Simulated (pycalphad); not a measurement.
CALPHAD calculation (pycalphad, COST 507 light-alloy database (1999)), 1 atm. The data set is of 1999 and partly superseded.

Molar enthalpy of Al-2.01Sn-0.43Zn (at.%) in equilibrium (SER reference):

```
T (K)  H (kJ/mol)           phases
-----  ----------  ---------------
1100        34.50           LIQUID
1060        33.24           LIQUID
1020        31.97           LIQUID
980         30.70           LIQUID
940         29.44           LIQUID
900         20.93  FCC_A1 + LIQUID
860         16.75  FCC_A1 + LIQUID
820         14.98  FCC_A1 + LIQUID
780         13.64  FCC_A1 + LIQUID
740         12.37  FCC_A1 + LIQUID
700         11.14  FCC_A1 + LIQUID
660          9.95  FCC_A1 + LIQUID
620          8.78  FCC_A1 + LIQUID
580          7.64  FCC_A1 + LIQUID
540          6.52  FCC_A1 + LIQUID
500          5.42  FCC_A1 + LIQUID
460          4.20  FCC_A1 + BCT_A5
420          3.14  FCC_A1 + BCT_A5
380          2.11  FCC_A1 + BCT_A5
```

Cooling from 940 K to 460 K, across the freezing range, releases 25.2 kJ/mol, or 871 J/g. The slope is 32 J/(mol K) in the liquid and 26 J/(mol K) just below the solidus, where it includes any heat of precipitation. Liquidus 920 K, solidus 499 K. Changes were sought between steps of 40 K, so a narrower field can be missed.

FCC_A1 is fcc; BCT_A5 is bct (Sn).
